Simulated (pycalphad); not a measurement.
CALPHAD calculation (pycalphad, COST 507 light-alloy database (1999)), 1 atm. The database dates from 1999; later assessments differ in places, in temperatures and in the compounds included. Phase fractions are per mole of atoms.

### Question
Give the equilibrium state of Zn-33.46Mg (wt.%) at 500 K.

### Answer
```
T = 500.00 K, P = 101325 Pa, N = 1 mol of atoms
G = -26490 J/mol, H = -2420 J/mol, S = 48.14 J/(mol K)  (SER reference)
chemical potentials (J/mol): Zn -38178, Mg -17850
phase             fraction      x(Zn)      x(Mg)
MGZN                0.8120     0.5200     0.4800
HCP_A3              0.1880     0.0146     0.9854
```

### Question
Give the equilibrium state of Zn-33.46Mg (wt.%) at 700 K.

### Answer
```
T = 700.00 K, P = 101325 Pa, N = 1 mol of atoms
G = -37735 J/mol, H = 9408 J/mol, S = 67.35 J/(mol K)  (SER reference)
chemical potentials (J/mol): Zn -47799, Mg -30295
phase             fraction      x(Zn)      x(Mg)
LIQUID              0.8002     0.3660     0.6340
LAVES_C14           0.1998     0.6614     0.3386
```

Database names, with the compositions (at.%) that they take in these runs: LAVES_C14: Zn 66 Mg 34; MGZN: Zn 52 Mg 48. HCP_A3 is hcp.
